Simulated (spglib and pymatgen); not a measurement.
**EuBPd3: one structure**

```
EuBPd3
1.0
    4.34027     0.00000     0.00000
    0.00000     4.34027     0.00000
    0.00000     0.00000     4.34027
Eu B Pd
1 1 3
Direct
  0.00000   0.00000   0.00000
  0.50000   0.50000   0.50000
  0.00000   0.50000   0.50000
  0.50000   0.00000   0.50000
  0.50000   0.50000   0.00000
```

Task: Reduce this cell to its standard setting and name the space group.

Result: Cubic, point group m-3m, Pearson symbol cP5, cubic perovskite structure; the primitive cell holds 5 atoms. Sites, in one of the equivalent choices of origin:

Space group Pm-3m (No. 221); a = 4.340 Å, b = 4.340 Å, c = 4.340 Å, α = 90.00°, β = 90.00°, γ = 90.00°

```json
[
 {"atom": "Eu", "site": "1a", "symmetry": "m-3m", "x": "0.0000", "y": "0.0000", "z": "0.0000"},
 {"atom": "B", "site": "1b", "symmetry": "m-3m", "x": "0.5000", "y": "0.5000", "z": "0.5000"},
 {"atom": "Pd", "site": "3c", "symmetry": "4/mm.m", "x": "0.0000", "y": "0.5000", "z": "0.5000"}
]
```

Structure: Materials Project mp-20040, relaxed with DFT. Worked out with spglib and pymatgen to 0.01 Å.
